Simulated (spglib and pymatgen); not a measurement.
```cif
data_H14F24Sb2
_chemical_formula_sum 'Sb2 H14 F24'
_space_group_name_H-M_alt 'C2'
_space_group_IT_number 5
_space_group_name_Hall 'C 2y'
_cell_length_a 14.33885
_cell_length_b 5.94783
_cell_length_c 5.06884
_cell_angle_alpha 90.000
_cell_angle_beta 109.856
_cell_angle_gamma 90.000
loop_
_atom_site_label
_atom_site_type_symbol
_atom_site_symmetry_multiplicity
_atom_site_Wyckoff_symbol
_atom_site_fract_x
_atom_site_fract_y
_atom_site_fract_z
_atom_site_occupancy
Sb1 Sb 2 a 0.00000 0.99950 0.00000 1
H1 H 4 c 0.18730 0.00920 0.56550 1
H2 H 4 c 0.22890 0.51100 0.02590 1
H3 H 4 c 0.36280 0.00260 0.36750 1
H4 H 2 b 0.50000 0.99830 0.50000 1
F1 F 4 c 0.08450 0.99860 0.38810 1
F2 F 4 c 0.07330 0.49800 0.45730 1
F3 F 4 c 0.27640 0.00690 0.17570 1
F4 F 4 c 0.07960 0.22220 0.91910 1
F5 F 4 c 0.42070 0.27680 0.08220 1
F6 F 4 c 0.25600 0.01590 0.69110 1
```

Compute the powder pattern for Fe Kα radiation (λ = 1.93735 Å).

Simulated powder pattern, Fe Kα, λ = 1.93735 Å (kinematic, ideal powder, no thermal factors, no anomalous dispersion; the 30 strongest lines at most, above 1 %, up to 2θ = 90°):

```
2θ (°)  d (Å)  I/Imax (%)       hkl
------  -----  ----------  --------
16.52   6.743          89     (200)
20.51   5.442         100     (110)
23.45   4.767          37     (001)
23.68   4.722          24  (-2 0 1)
29.09   3.858          62  (-1 1 1)
31.34   3.586          47     (310)
33.23   3.388          18     (201)
33.39   3.372          18     (400)
33.46   3.365          39     (111)
33.73   3.339          20  (-4 0 1)
33.80   3.332          52  (-3 1 1)
38.02   2.974          37     (020)
44.60   2.553          15     (311)
45.28   2.516         8.0  (-2 2 1)
47.95   2.384         9.7     (002)
49.76   2.303          15  (-1 1 2)
51.48   2.230          23     (420)
51.72   2.221          42  (-4 2 1)
56.15   2.058          18  (-5 1 2)
56.69   2.040          25     (202)
60.29   1.929          11  (-2 2 2)
63.08   1.852          19  (-6 2 1)
63.81   1.833         8.3     (710)
66.01   1.778         9.2  (-3 3 1)
66.12   1.776        10.0     (312)
70.31   1.682         7.7     (222)
77.59   1.546          12     (621)
81.30   1.487         8.5     (040)
82.38   1.471         8.5  (-5 3 2)
83.25   1.458         8.6  (-4 2 3)
```

The structure is the DFT-relaxed one (GGA, GGA+U or r2SCAN) of Materials Project entry mp-1219573. (spglib and pymatgen; tolerance 0.01 Å.)
